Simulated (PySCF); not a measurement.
BClH4O2SSi, SMILES OB(O)S[SiH2]Cl.

The structure is a stationary point at B3LYP-D3(BJ)/def2-SVP. This is a generated structure with no PubChem entry under its InChIKey; it may be hypothetical. Other conformers were not sampled.

Two levels are set side by side: PBE/def2-TZVP (PySCF) and r2SCAN/def2-TZVP (PySCF). Same geometry, gas phase. Differences are taken from unrounded values.

| quantity | r2SCAN | PBE | PBE minus r2SCAN |
|---|---|---|---|
| orbital gap (eV) | 6.22 | 5.55 | -0.67 |
| highest occupied level (eV) | -6.90 | -6.59 | 0.31 |
| lowest empty level (eV) | -0.68 | -1.04 | -0.36 |
| dipole moment (D) | 1.97 | 1.96 | -0.02 |
| mean polarisability (bohr³) | 77.2 | 79.9 | 2.7 |

Rough cost on one machine, each run with all the roots and properties that it gave: r2SCAN against PBE about 3 times.
